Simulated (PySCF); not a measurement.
Gas-phase reaction: (CH3)3SiOH ⇌ Si + H2O + 4 H + C3H4 (cyclic)

Energies from PySCF, thermal terms from the rigid-rotor harmonic-oscillator model, ideal gas at 1 bar. † marks an energy on the PBE0/def2-TZVP geometry and frequencies; other levels use their own. MP2 freezes the core. 6-31G* has spherical d functions here. Open shells (unrestricted): Si (multiplicity 3), H (multiplicity 2); the rest are closed-shell singlets. Spin-orbit splitting is ignored; it lowers the true energy and changes the entropy of Si. B3LYP is the form with VWN-RPA correlation. MP2 isn't extrapolated to the basis-set limit.

HF/6-31G* gives ΔH°(298 K) = 1527 kJ.

### Question
What do HF/def2-TZVP†, B3LYP/6-31G*, MP2/def2-SVP† give?

### Answer
HF/def2-TZVP†: 1540 kJ; B3LYP/6-31G*: 1826 kJ; MP2/def2-SVP†: 1720 kJ. For scale, ΔH°(298 K) is 1527 kJ at this level, 1864 kJ at ωB97M-V/def2-TZVP†, and runs from 1527 to 1995 kJ over the 18 levels computed († marks an energy on the PBE0/def2-TZVP geometry).
